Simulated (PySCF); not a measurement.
Gas-phase reaction: 2 BF + 3 H = BH2 + BHF2

Computed with PySCF and rigid-rotor harmonic-oscillator thermochemistry at 1 bar. 'Table' is the NASA 1993 thermochemical table (part measured, part estimated). After a fit of one offset per element over all species, the range-separated, M06-2X, PBE0/def2-QZVP and CCSD(T)/def2-TZVPP enthalpies, where run, lie to one side of the table for BH2 (+121 kJ/mol): a fault of the table's entry, another state or a shared error of the levels is possible; this was not checked at source. S°(298 K) at PBE0/def2-TZVP differs from the NASA 1993 table for BH2 (+14 J/mol/K); whether the harmonic model or the table's entry is off was not settled. † marks an energy on the PBE0/def2-TZVP geometry and frequencies; other levels use their own. CCSD(T) freezes the core. Open shells (unrestricted): H (multiplicity 2), BH2 (multiplicity 2); the rest are closed-shell singlets. For this reaction the table lies outside the span of B3LYP, CCSD(T), M06-2X, MP2, PBE0, r2SCAN, ωB97M-V, ωB97X-V in their largest bases here; which side is off was not settled. CCSD(T) isn't extrapolated to the basis-set limit; its ΔH°(298 K) is -822.2 kJ in def2-SVP and -837.9 kJ in def2-TZVPP. The harmonic model lacks anharmonicity and excited electronic states, which grow with temperature; levels with a mode under 35 cm⁻¹ are left out. The table's entry may be an old estimate for BF, BH2, BHF2 (not checked at source).

```tsv
level	ΔH°(298 K), kJ	minus table	ΔG°(2000 K), kJ
table	-955.2	-	-258.6
BLYP/def2-TZVP†	-851.5	103.7	-180.2
CCSD(T)/def2-SVP†	-822.2	133.0	-150.9
CCSD(T)/def2-TZVPP†	-837.9	117.3	-166.6
HF/def2-TZVP†	-741.4	213.8	-70.1
PBE/def2-SVP	-862.6	92.6	-193.6
PBE/def2-TZVP†	-852.5	102.7	-181.2
PBE0/def2-TZVP	-870.1	85.1	-198.8
r2SCAN/def2-TZVP†	-896.0	59.2	-224.7
LDA/def2-TZVP†	-940.0	15.2	-268.8
ωB97M-V/def2-TZVP†	-838.0	117.2	-166.8
ωB97X-V/def2-TZVP†	-862.7	92.5	-191.5
```
